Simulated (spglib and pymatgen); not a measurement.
## Cs₃SmCl₆ in Fm-3m

```cif
data_Cl24Cs12Sm4
_chemical_formula_sum 'Cs12 Sm4 Cl24'
_space_group_name_H-M_alt 'Fm-3m'
_space_group_IT_number 225
_space_group_name_Hall '-F 4 2 3'
_cell_length_a 11.87456
_cell_length_b 11.87456
_cell_length_c 11.87456
_cell_angle_alpha 90.000
_cell_angle_beta 90.000
_cell_angle_gamma 90.000
loop_
_atom_site_label
_atom_site_type_symbol
_atom_site_symmetry_multiplicity
_atom_site_Wyckoff_symbol
_atom_site_fract_x
_atom_site_fract_y
_atom_site_fract_z
_atom_site_occupancy
Cs1 Cs 8 c 0.25000 0.25000 0.25000 1
Cs2 Cs 4 b 0.50000 0.50000 0.50000 1
Sm1 Sm 4 a 0.00000 0.00000 0.00000 1
Cl1 Cl 24 e 0.00000 0.00000 0.22618 1
```

Question: Decompose the zone-centre vibrations into irreducible representations and say which are IR or Raman active.

Answer: Point group m-3m, 10 atoms in the primitive cell, 30 modes. Γ = A1g + Eg + T1g + 2T2g + 5T1u + T2u. Acoustic: T1u. IR active: 4T1u. Raman active: A1g + Eg + 2T2g. Silent: T1g + T2u. (Labels as in phonopy's character tables, standard setting.)

Coordinates from mp-1112348 of the Materials Project (computed, not measured). Analysis: spglib and pymatgen, 0.01 Å.
